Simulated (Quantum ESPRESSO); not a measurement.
Field gradients of Rb₂NaInBr₆ from PBE PAW (JTH datasets; density from pw.x of a modified build of Quantum ESPRESSO, gradients reconstructed from it by a script). The input of pw.x:

```
&CONTROL
  calculation = 'scf'
  prefix = 'x'
  pseudo_dir = './pseudo'
  outdir = './out'
  tprnfor = .true.
/
&SYSTEM
  ibrav = 0
  nat = 10
  ntyp = 4
  ecutwfc = 60
  ecutrho = 240
  occupations = 'fixed'
  nbnd = 45
/
&ELECTRONS
  conv_thr = 1e-11
/
ATOMIC_SPECIES
Rb 85.468 Rb.GGA_PBE-JTH.UPF
Na 22.990 Na.GGA_PBE-JTH.UPF
In 114.818 In.GGA_PBE-JTH.UPF
Br 79.904 Br.GGA_PBE-JTH.UPF
CELL_PARAMETERS angstrom
    0.000000000000     5.623970000000     5.623970000000
    5.623970000000     0.000000000000     5.623970000000
    5.623970000000     5.623970000000     0.000000000000
ATOMIC_POSITIONS crystal
Rb     0.750000000000     0.750000000000     0.750000000000
Rb     0.250000000000     0.250000000000     0.250000000000
Na     0.500000000000     0.500000000000     0.500000000000
In     0.000000000000     0.000000000000     0.000000000000
Br     0.759380000000     0.240620000000     0.240620000000
Br     0.240620000000     0.759380000000     0.759380000000
Br     0.240620000000     0.759380000000     0.240620000000
Br     0.759380000000     0.240620000000     0.759380000000
Br     0.240620000000     0.240620000000     0.759380000000
Br     0.759380000000     0.759380000000     0.240620000000
K_POINTS automatic
4 4 4 0 0 0
```
Geometry: a computed entry of the Materials Project; it was not checked against measured cells. It is Rb2NaInBr6 in Fm-3m; whether this form has been observed was not checked. Stability against distortions was not tested.

Vzz is the sum of three terms, each taken along its main axis: the smooth valence density, the ions (nucleus and frozen core) with the augmentation charges of all other spheres, and the all-electron minus smooth density in the atom's own sphere. The split hangs on the datasets.  Cores are frozen. Against all-electron runs on small test molecules, this scheme's |Vzz| missed by −5 % on Br.

```json
[
 {"site": "Br (atoms 5, 6, 7, 8, 9, 10)", "smooth valence density": "-0.083", "ions and other spheres": "0.154", "own sphere": "(withheld)", "Vzz (a.u.)": "(withheld)"}
]
```

Problem. Fill in the missing entries.

Solution. 
- Br (atoms 5, 6, 7, 8, 9, 10), own sphere: 2.693
- Br (atoms 5, 6, 7, 8, 9, 10), Vzz (a.u.): 2.764
